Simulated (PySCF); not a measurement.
Gas-phase reaction: H2SiNH + H → N + SiH4

Energies from PySCF, thermal terms from the rigid-rotor harmonic-oscillator model, ideal gas at 1 bar. † marks an energy on the PBE0/def2-TZVP geometry and frequencies; other levels use their own. CCSD(T) freezes the core. 6-31G* has spherical d functions here. Open shells (unrestricted): H (multiplicity 2), N (multiplicity 4); the rest are closed-shell singlets. B3LYP is the form with VWN-RPA correlation. H2SiNH: computed as isolated molecules; such fragments, hydroxides, amides, oligomers or adducts are transient or little studied in the gas. CCSD(T) isn't extrapolated to the basis-set limit.

| level | ΔH°(298 K), kJ |
|---|---|
| B3LYP/def2-TZVP† | (withheld) |
| CCSD(T)/def2-TZVPP† | 88 |
| HF/6-31G* | -157 |
| PBE/def2-TZVP† | 174 |
| PBE0/def2-SVP† | (withheld) |
| PBE0/def2-TZVP | 122 |
| r2SCAN/def2-TZVP† | (withheld) |
| LDA/def2-TZVP† | 224 |
| ωB97M-V/def2-TZVP† | 120 |
| ωB97X-V/def2-TZVP† | (withheld) |

Q: What belongs in the gaps?

A: 
- B3LYP/def2-TZVP†, ΔH°(298 K), kJ: 119
- PBE0/def2-SVP†, ΔH°(298 K), kJ: 106
- r2SCAN/def2-TZVP†, ΔH°(298 K), kJ: 114
- ωB97X-V/def2-TZVP†, ΔH°(298 K), kJ: 111
